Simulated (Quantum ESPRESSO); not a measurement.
Field gradients of Cs₂InBiI₆ from the PAW reconstruction of the field gradient on a scalar-relativistic PBE ground state (a modified build of Quantum ESPRESSO, JTH datasets), 20 Ha, k-mesh 3×3×3 through Γ:

```yaml
crystal:
  lattice:
    - [0.00000, 6.35454, 6.35454]
    - [6.35454, 0.00000, 6.35454]
    - [6.35454, 6.35454, 0.00000]
  atoms:
    - { symbol: Cs, position: [0.75000, 0.75000, 0.75000] }
    - { symbol: Cs, position: [0.25000, 0.25000, 0.25000] }
    - { symbol: In, position: [0.50000, 0.50000, 0.50000] }
    - { symbol: Bi, position: [0.00000, 0.00000, 0.00000] }
    - { symbol: I, position: [0.75596, 0.24404, 0.24404] }
    - { symbol: I, position: [0.24404, 0.75596, 0.75596] }
    - { symbol: I, position: [0.24404, 0.75596, 0.24404] }
    - { symbol: I, position: [0.75596, 0.24404, 0.75596] }
    - { symbol: I, position: [0.24404, 0.24404, 0.75596] }
    - { symbol: I, position: [0.75596, 0.75596, 0.24404] }
```
Geometry: a computed entry of the Materials Project; it was not checked against measured cells. It is Cs2InBiI6 in Fm-3m; whether this form has been observed was not checked. Stability against distortions was not tested.

Vzz is the sum of three terms, each taken along its main axis: the smooth valence density, the ions (nucleus and frozen core) with the augmentation charges of all other spheres, and the all-electron minus smooth density in the atom's own sphere. The split hangs on the datasets.  Cores are frozen. I had no test against all-electron runs. Spin–orbit coupling is left out, a limit on I.

| site | smooth valence density | ions and other spheres | own sphere | Vzz (a.u.) |
|---|---|---|---|---|
| I (atoms 5, 6, 7, 8, 9, 10) | -0.076 | 0.121 | (withheld) | (withheld) |

Question: Fill in the missing entries.

Answer: 
- I (atoms 5, 6, 7, 8, 9, 10), own sphere: 4.335
- I (atoms 5, 6, 7, 8, 9, 10), Vzz (a.u.): 4.380
